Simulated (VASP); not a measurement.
# A VASP study of SrVO3 (PBEsol + U): structure first, properties next, part 2 of 10

What structure does SrVO3 take at this level, and what are its properties? The start is a cell from a database of measured crystal structures.

VASP 6.6.1, plane waves and PAW; the level of theory is named at each step.

Still holding for the runs below: The k-mesh is coarse for a metal.

So far, largest spin moment in the PAW sphere (μB): step 2 (magnetic order: ferromagnetic) 1.08.

## 3. Magnetic order: antiferromagnetic, q = (0, 0, 1/2)

This step: PBEsol, DFT+U (V d 3 eV), spin-polarised from an antiferromagnetic start; plane waves and PAW (Sr_sv, V_sv, O) (VASP 6.6.1).

System of this step: SrVO3. The structure is cubic, space group Pm-3m (No. 221). Conventional cell: a = 3.841 Å, b = 3.841 Å, c = 3.841 Å, α = 90.00°, β = 90.00°, γ = 90.00°. Nearest to Sr lie 12 O at 2.72 Å. Nearest to V lie 6 O at 1.92 Å. Nearest to O lie 2 V at 1.92 Å and 4 Sr at 2.72 Å. Nearest to O lie 2 V at 1.92 Å and 4 Sr at 2.72 Å. Farther neighbours and most contacts between anions are not listed.

Next, a pattern with opposite moments, which needs a doubled cell; q is given in the reciprocal vectors of the primitive cell.

File INCAR:

```
SYSTEM = SrVO3
PREC = Accurate
ENCUT = 520
EDIFF = 1E-06
NELM = 100
ISMEAR = 0
SIGMA = 0.05
LREAL = .FALSE.
ALGO = Normal
GGA = PS
NBANDS = 56
ISPIN = 2
MAGMOM = 0 0 2 -2 0 0 0 0 0 0
LDAU = .TRUE.
LDAUTYPE = 2
LDAUL = -1 2 -1
LDAUU = 0 3 0
LDAUJ = 0 0 0
LDAUPRINT = 1
LASPH = .TRUE.
LMAXMIX = 4
LORBIT = 11
LWAVE = .FALSE.
LCHARG = .FALSE.
KPAR = 8
ISIF = 2
```

File POSCAR:

```
SrVO3
1.0
    3.8409000000      0.0000000000      0.0000000000
    0.0000000000      3.8409000000      0.0000000000
    0.0000000000      0.0000000000      7.6818000000
Sr V O
2 2 6
Direct
    0.5000000000      0.5000000000      0.2500000000
    0.5000000000      0.5000000000      0.7500000000
    0.0000000000      0.0000000000      0.0000000000
    0.0000000000      0.0000000000      0.5000000000
    0.5000000000      0.0000000000      0.0000000000
    0.5000000000      0.0000000000      0.5000000000
    0.0000000000      0.5000000000      0.0000000000
    0.0000000000      0.5000000000      0.5000000000
    0.0000000000      0.0000000000      0.2500000000
    0.0000000000      0.0000000000      0.7500000000
```

File KPOINTS:

```
Automatic mesh
0
Gamma
6 6 3
0 0 0
```

Potentials, in the order of the species: Sr_sv, V_sv and O (PBE family, release 64).

The run is started by

```sh
> mpirun -np 8 vasp_std
```

The program printed:

```text
[banner, memory and clock lines left out]
running    8 mpi-ranks, on    1 nodes
 distrk:  each k-point on    1 cores,    8 groups
 distr:  one band on    1 cores,    1 groups

 POSCAR found type information on POSCAR SrV O
 POSCAR found :  3 types and      10 ions
 [... a notice as in an earlier step ...]

 [... a notice as in an earlier step ...]

 LDA part: xc-table for (Slater+PW92), standard interpolation
 POSCAR, INCAR and KPOINTS ok, starting setup
 FFT: planning ... GRIDC
 FFT: planning ... GRID_SOFT
 FFT: planning ... GRID
 WAVECAR not read
 entering main loop
       N       E                     dE             d eps       ncg     rms          rms(c)
DAV:   1     0.896467975506E+03    0.89647E+03   -0.43813E+04  4504   0.154E+03
DAV:   2    -0.230841030471E+02   -0.91955E+03   -0.87231E+03  5080   0.453E+02
DAV:   3    -0.937303140554E+02   -0.70646E+02   -0.69952E+02  5136   0.133E+02
DAV:   4    -0.968905992809E+02   -0.31603E+01   -0.31454E+01  7456   0.215E+01
DAV:   5    -0.969615211934E+02   -0.70922E-01   -0.70870E-01  6016   0.294E+00    0.562E+01
DAV:   6    -0.777962303664E+02    0.19165E+02   -0.11338E+02  5896   0.679E+01    0.244E+01
DAV:   7    -0.777967841334E+02   -0.55377E-03   -0.23922E+01  5144   0.394E+01    0.244E+01
DAV:   8    -0.766791208875E+02    0.11177E+01   -0.44014E+00  5400   0.165E+01    0.316E+00
DAV:   9    -0.766989105352E+02   -0.19790E-01   -0.40075E-01  5464   0.353E+00    0.160E+00
DAV:  10    -0.766961046127E+02    0.28059E-02   -0.24835E-02  6256   0.976E-01    0.759E-01
DAV:  11    -0.766955202789E+02    0.58433E-03   -0.85042E-03  5088   0.640E-01    0.292E-01
DAV:  12    -0.766959207501E+02   -0.40047E-03   -0.24926E-03  5496   0.244E-01    0.150E-01
DAV:  13    -0.766957390520E+02    0.18170E-03   -0.49561E-04  5024   0.164E-01    0.668E-02
DAV:  14    -0.766957333042E+02    0.57478E-05   -0.15658E-04  5800   0.727E-02    0.192E-02
DAV:  15    -0.766957371003E+02   -0.37961E-05   -0.14544E-05  5912   0.183E-02    0.859E-03
DAV:  16    -0.766957373154E+02   -0.21510E-06   -0.17743E-06  3976   0.891E-03
   1 F= -.76695737E+02 E0= -.76692611E+02  d E =-.625278E-02  mag=     0.0000
```

Wall time 26 s (8 MPI ranks of AMD EPYC 9R45, shared host); peak memory 2.9 GiB; 3.4 min of CPU time.

Parts of OUTCAR (step 3):

```text
  LATTYP: Found a simple tetragonal cell.
 ALAT       =     3.8409000000
 C/A-ratio  =     2.0000000000

 Subroutine GETGRP returns: Found 16 space group operations
 (whereof 16 operations were pure point group operations)

The static configuration has the point symmetry D_4h.

 Found     20 irreducible k-points:

   k-points           NKPTS =     20   k-points in BZ     NKDIM =     20   number of bands    NBANDS=     56

   dimension x,y,z NGX =    30 NGY =   30 NGZ =   60
   dimension x,y,z NGXF=    60 NGYF=   60 NGZF=  120

   ENCUT  =  520.0 eV  38.22 Ry    6.18 a.u.   7.14  7.14 14.28*2*pi/ulx,y,z

   NELECT =      82.0000    total number of electrons

atom =   3  type =  2  l = 2

 onsite density matrix

spin component  1

  0.3798 -0.0000 -0.0000  0.0000  0.0000
 -0.0000  0.4503 -0.0000  0.0000  0.0000
 -0.0000 -0.0000  0.3177  0.0000  0.0000
  0.0000  0.0000  0.0000  0.4503 -0.0000
  0.0000  0.0000  0.0000 -0.0000  0.3164

spin component  2

  0.1172  0.0000  0.0000 -0.0000  0.0000
  0.0000  0.1505 -0.0000 -0.0000 -0.0000
  0.0000 -0.0000  0.2911 -0.0000  0.0000
 -0.0000 -0.0000 -0.0000  0.1505  0.0000
  0.0000 -0.0000  0.0000  0.0000  0.2927

 occupancies and eigenvectors

  o =  0.1172  v =  0.0000  0.0000  0.0000  0.0000  0.0000  1.0000  0.0000  0.0000  0.0000  0.0000      0.0000  0.0000  0.0000  0.0000  0.0000  0.0000  0.0000  0.0000  0.0000  0.0000
  o =  0.1505  v =  0.0000  0.0000  0.0000  0.0000  0.0000  0.0000 -0.3973  0.0000  0.9177 -0.0000      0.0000  0.0000  0.0000  0.0000  0.0000  0.0000  0.0000  0.0000  0.0000  0.0000
  o =  0.1505  v =  0.0000  0.0000  0.0000  0.0000  0.0000  0.0000 -0.9177  0.0000 -0.3973 -0.0000      0.0000  0.0000  0.0000  0.0000  0.0000  0.0000  0.0000  0.0000  0.0000  0.0000
  o =  0.2911  v =  0.0000  0.0000  0.0000  0.0000  0.0000  0.0000  0.0000  1.0000 -0.0000 -0.0000      0.0000  0.0000  0.0000  0.0000  0.0000  0.0000  0.0000  0.0000  0.0000  0.0000
  o =  0.2927  v =  0.0000  0.0000  0.0000  0.0000  0.0000  0.0000  0.0000 -0.0000  0.0000 -1.0000      0.0000  0.0000  0.0000  0.0000  0.0000  0.0000  0.0000  0.0000  0.0000  0.0000
  o =  0.3164  v =  0.0000 -0.0000 -0.0000  0.0000  1.0000  0.0000  0.0000  0.0000  0.0000  0.0000      0.0000  0.0000  0.0000  0.0000  0.0000  0.0000  0.0000  0.0000  0.0000  0.0000
  o =  0.3177  v =  0.0000 -0.0000 -1.0000 -0.0000 -0.0000  0.0000  0.0000  0.0000  0.0000  0.0000      0.0000  0.0000  0.0000  0.0000  0.0000  0.0000  0.0000  0.0000  0.0000  0.0000
  o =  0.3798  v =  1.0000  0.0000  0.0000  0.0000  0.0000  0.0000  0.0000  0.0000  0.0000  0.0000      0.0000  0.0000  0.0000  0.0000  0.0000  0.0000  0.0000  0.0000  0.0000  0.0000
  o =  0.4503  v =  0.0000  0.9997 -0.0000  0.0234  0.0000  0.0000  0.0000  0.0000  0.0000  0.0000      0.0000  0.0000  0.0000  0.0000  0.0000  0.0000  0.0000  0.0000  0.0000  0.0000
  o =  0.4503  v =  0.0000 -0.0234 -0.0000  0.9997 -0.0000  0.0000  0.0000  0.0000  0.0000  0.0000      0.0000  0.0000  0.0000  0.0000  0.0000  0.0000  0.0000  0.0000  0.0000  0.0000

atom =   4  type =  2  l = 2

 onsite density matrix

spin component  1

  0.1172 -0.0000 -0.0000 -0.0000  0.0000
 -0.0000  0.1505  0.0000  0.0000  0.0000
 -0.0000  0.0000  0.2911  0.0000  0.0000
 -0.0000  0.0000  0.0000  0.1505  0.0000
  0.0000  0.0000  0.0000  0.0000  0.2927

spin component  2

  0.3798  0.0000  0.0000 -0.0000 -0.0000
  0.0000  0.4503 -0.0000  0.0000 -0.0000
  0.0000 -0.0000  0.3177  0.0000  0.0000
 -0.0000  0.0000  0.0000  0.4503 -0.0000
 -0.0000 -0.0000  0.0000 -0.0000  0.3164

 occupancies and eigenvectors

  o =  0.1172  v =  1.0000  0.0000  0.0000  0.0000  0.0000  0.0000  0.0000  0.0000  0.0000  0.0000      0.0000  0.0000  0.0000  0.0000  0.0000  0.0000  0.0000  0.0000  0.0000  0.0000
  o =  0.1505  v =  0.0000  0.5769  0.0000 -0.8168 -0.0000  0.0000  0.0000  0.0000  0.0000  0.0000      0.0000  0.0000  0.0000  0.0000  0.0000  0.0000  0.0000  0.0000  0.0000  0.0000
  o =  0.1505  v =  0.0000  0.8168  0.0000  0.5769 -0.0000  0.0000  0.0000  0.0000  0.0000  0.0000      0.0000  0.0000  0.0000  0.0000  0.0000  0.0000  0.0000  0.0000  0.0000  0.0000
  o =  0.2911  v =  0.0000  0.0000 -1.0000  0.0000  0.0000  0.0000  0.0000  0.0000  0.0000  0.0000      0.0000  0.0000  0.0000  0.0000  0.0000  0.0000  0.0000  0.0000  0.0000  0.0000
  o =  0.2927  v =  0.0000 -0.0000 -0.0000 -0.0000 -1.0000  0.0000  0.0000  0.0000  0.0000  0.0000      0.0000  0.0000  0.0000  0.0000  0.0000  0.0000  0.0000  0.0000  0.0000  0.0000
  o =  0.3164  v =  0.0000  0.0000  0.0000  0.0000  0.0000  0.0000  0.0000 -0.0000  0.0000  1.0000      0.0000  0.0000  0.0000  0.0000  0.0000  0.0000  0.0000  0.0000  0.0000  0.0000
  o =  0.3177  v =  0.0000  0.0000  0.0000  0.0000  0.0000  0.0000 -0.0000 -1.0000 -0.0000 -0.0000      0.0000  0.0000  0.0000  0.0000  0.0000  0.0000  0.0000  0.0000  0.0000  0.0000
  o =  0.3798  v =  0.0000  0.0000  0.0000  0.0000  0.0000  1.0000  0.0000  0.0000  0.0000  0.0000      0.0000  0.0000  0.0000  0.0000  0.0000  0.0000  0.0000  0.0000  0.0000  0.0000
  o =  0.4503  v =  0.0000  0.0000  0.0000  0.0000  0.0000  0.0000 -0.8167  0.0000  0.5770 -0.0000      0.0000  0.0000  0.0000  0.0000  0.0000  0.0000  0.0000  0.0000  0.0000  0.0000
  o =  0.4503  v =  0.0000  0.0000  0.0000  0.0000  0.0000  0.0000  0.5770 -0.0000  0.8167  0.0000      0.0000  0.0000  0.0000  0.0000  0.0000  0.0000  0.0000  0.0000  0.0000  0.0000

 E-fermi :   5.8715

 spin component 1
 k-point     1 :       0.0000    0.0000    0.0000
  band No.  band energies     occupation
    ...
     39       3.7998      1.00000
     40       3.8320      1.00000
     41       4.7025      1.00000
     42       5.1618      1.00000
     43       5.1618      1.00000
     44       6.3629      0.00000
     45       7.2764      0.00000
     46       7.6590      0.00000
     47       7.6703      0.00000
     48       7.6703      0.00000
    ...

 k-point     2 :       0.1667    0.0000    0.0000
  band No.  band energies     occupation
    ...
     39       3.6312      1.00000
     40       3.6452      1.00000
     41       5.1809      1.00000
     42       5.3973      1.00000
     43       5.7033      1.00000
     44       6.8666      0.00000
     45       7.5636      0.00000
     46       7.6747      0.00000
     47       7.7513      0.00000
     48       8.0652      0.00000
    ...

 k-point     3 :       0.3333    0.0000    0.0000
  band No.  band energies     occupation
    ...
     37       2.5420      1.00000
     38       3.4465      1.00000
     39       3.4504      1.00000
     40       3.9048      1.00000
     41       5.2228      1.00000
     42       6.3103      0.00000
     43       6.4158      0.00000
     44       7.6052      0.00000
     45       7.6888      0.00000
     46       7.7195      0.00000
    ...

 k-point     4 :       0.5000    0.0000    0.0000
  band No.  band energies     occupation
    ...
     37       2.5530      1.00000
     38       3.3712      1.00000
     39       3.3793      1.00000
     40       4.1603      1.00000
     41       5.2452      1.00000
     42       6.6941      0.00000
     43       6.7192      0.00000
     44       7.6120      0.00000
     45       7.6980      0.00000
     46       8.1113      0.00000
    ...

  Total       -0.6585529     -0.6585529      1.8879239      0.0000000      0.0000000      0.0000000
  in kB       -9.3104832     -9.3104832     26.6910748      0.0000000      0.0000000      0.0000000
  external PRESSURE =       2.6900361 kB  Pullay stress =       0.0000000 kB

  energy-cutoff  :      520.00
  volume of cell :      113.33
      direct lattice vectors                 reciprocal lattice vectors
     3.840900000  0.000000000  0.000000000     0.260355646  0.000000000  0.000000000
     0.000000000  3.840900000  0.000000000     0.000000000  0.260355646  0.000000000
     0.000000000  0.000000000  7.681800000     0.000000000  0.000000000  0.130177823

 POSITION                                       TOTAL-FORCE (eV/Angst)
 -----------------------------------------------------------------------------------
      1.92045      1.92045      1.92045        -0.000000     -0.000000     -0.000000
      1.92045      1.92045      5.76135        -0.000000     -0.000000     -0.000000
      0.00000      0.00000      0.00000         0.000000      0.000000     -0.000000
      0.00000      0.00000      3.84090         0.000000      0.000000     -0.000000
      1.92045      0.00000      0.00000        -0.000000      0.000000     -0.000000
      1.92045      0.00000      3.84090        -0.000000      0.000000     -0.000000
      0.00000      1.92045      0.00000         0.000000      0.000000     -0.000000
      0.00000      1.92045      3.84090         0.000000      0.000000     -0.000000
      0.00000      0.00000      1.92045        -0.000000     -0.000000      0.000000
      0.00000      0.00000      5.76135        -0.000000     -0.000000      0.000000
 -----------------------------------------------------------------------------------
    total drift:                               -0.000000     -0.000000      0.000000

  FREE ENERGIE OF THE ION-ELECTRON SYSTEM (eV)
  ---------------------------------------------------
  free  energy   TOTEN  =       -76.6957373154 eV

  energy  without entropy=      -76.6894845363  energy(sigma->0) =      -76.69261093

 total charge
# of ion       s       p       d       tot
------------------------------------------
    1        1.999   5.767   0.225   7.990
    2        1.999   5.767   0.225   7.990
    3        2.295   6.365   2.880  11.541
    4        2.295   6.365   2.880  11.541
    5        1.559   3.473   0.000   5.032
    6        1.559   3.473   0.000   5.032
    7        1.559   3.473   0.000   5.032
    8        1.559   3.473   0.000   5.032
    9        1.557   3.479   0.000   5.037
   10        1.557   3.479   0.000   5.037
--------------------------------------------------
tot         17.938  45.114   6.209  69.262

 magnetization (x)
# of ion       s       p       d       tot
------------------------------------------
    1        0.000   0.000   0.000   0.000
    2        0.000   0.000   0.000   0.000
    3        0.008   0.010   0.910   0.927
    4       -0.008  -0.010  -0.910  -0.927
    5       -0.002  -0.054   0.000  -0.056
    6        0.002   0.054   0.000   0.056
    7       -0.002  -0.054   0.000  -0.056
    8        0.002   0.054   0.000   0.056
    9        0.000   0.000   0.000   0.000
   10        0.000   0.000   0.000   0.000
--------------------------------------------------
tot          0.000   0.000   0.000   0.000

[... 6 further parts left out ...]
```

Numbers from this step:

```yaml
scf_cycles: 16
electrons: 82
bands: 56
symmetry_operations: 16
free_energy_toten: -76.6957 eV
energy_at_zero_smearing: -76.6926 eV
fermi_energy: 5.872 eV
pressure: 0.2690 GPa
```

Spin moment in the PAW sphere by atom:

```csv
atom,spin moment in the PAW sphere (μB)
Sr1,0.000
Sr2,0.000
V3,0.927
V4,-0.927
O5,-0.056
O6,0.056
O7,-0.056
O8,0.056
O9,0.000
O10,0.000
```

The energy lies +3.1 meV an atom from the first pattern. The run ends antiferromagnetic with a largest moment of 0.93 μB, and the mesh shows no gap.

(Part 2 of 10 ends here.)

[Lines on the potential files, build, host, timing and source positions are cut from VASP's logs without a mark.]

[Logs are printed without paths, hosts, clocks, repeated set-up lines and the standing remarks that a program may print on its own settings, such as how far it seeks lower states.]

[Hosts, paths, dates, database ids (printed as entryN), source tags and the programs' standing remarks are cut or masked in the printed files.]

[A measured line is paired with the nearest computed mode of its activity, which favours agreement.]

[In band tables of VASP the shares of atoms and orbitals are scaled to a sum of 1 inside the atoms' spheres.]
